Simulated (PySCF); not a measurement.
Gas-phase reaction: Ga₂H₆ + 2 Cl₂ → 2 GaHCl₂ + 4 H

Method: PySCF energies plus ideal-gas RRHO corrections (1 bar). † marks an energy on the PBE0/def2-TZVP geometry and frequencies; other levels use their own. MP2 and CCSD(T) freeze the core. Open shells (unrestricted): H (multiplicity 2); the rest are closed-shell singlets. Ga: all electrons, no relativistic terms. Ga₂H₆, GaHCl₂: computed as isolated molecules; such fragments, hydroxides, amides, oligomers or adducts are transient or little studied in the gas. MP2 isn't extrapolated to the basis-set limit; its ΔH°(298 K) is -16.6 kJ in def2-SVP and 76.1 kJ in def2-TZVPP. CCSD(T) isn't extrapolated to the basis-set limit; its ΔH°(298 K) is 71.1 kJ in def2-SVP and 158.1 kJ in def2-TZVPP. The harmonic model lacks anharmonicity and excited electronic states, which grow with temperature; levels with a mode under 35 cm⁻¹ are left out.

| level | ΔE electronic, kJ | ΔH°(298 K), kJ | ΔS°(298 K), J/K | ΔG°(2500 K), kJ |
|---|---|---|---|---|
| BLYP/def2-TZVP† | 247 | 195 | 317 | -684 |
| CCSD(T)/def2-SVP† | 123 | 71 | 317 | -808 |
| M06-2X/def2-TZVP† | 170 | 118 | 317 | -761 |
| MP2/def2-SVP† | 36 | -17 | 317 | -895 |
| MP2/def2-TZVPP† | 128 | 76 | 317 | -803 |
| PBE/def2-SVP | 175 | 125 | 315 | -744 |
| PBE/def2-TZVP† | 227 | 174 | 317 | -704 |
| PBE0/def2-QZVP† | 205 | 152 | 317 | -726 |
| PBE0/def2-SVP† | 141 | 89 | 317 | -790 |
| LDA/def2-TZVP† | 340 | 288 | 317 | -591 |
ΔH° is lowest at MP2/def2-SVP† and highest at LDA/def2-TZVP†. No reference value is set beside these.
